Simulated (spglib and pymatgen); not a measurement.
```
La2Sb
1.0
   -2.31802     2.31802     9.22081
    2.31802    -2.31802     9.22081
    2.31802     2.31802    -9.22081
La Sb
4 2
Direct
  0.31965   0.31965   0.00000
  0.68035   0.68035   0.00000
  0.50000   0.00000   0.50000
  0.00000   0.50000   0.50000
  0.86320   0.86320   0.00000
  0.13680   0.13680   0.00000
```

### Question
Compute the reciprocal basis b1, b2, b3 (a_i·b_j = 2π δ_ij).

### Answer
rows in 1/Å:
```
0.0000  1.3553  0.3407
1.3553  0.0000  0.3407
1.3553  1.3553  0.0000
```

Zone volume 1.252 Å⁻³.

### Question
How many irreducible k-points remain of a Γ-centred 8×8×8 mesh, with time reversal?

### Answer
59 of 512.

The structure is the DFT-relaxed one (GGA, GGA+U or r2SCAN) of Materials Project entry mp-759. By spglib and pymatgen, symprec 0.01 Å.
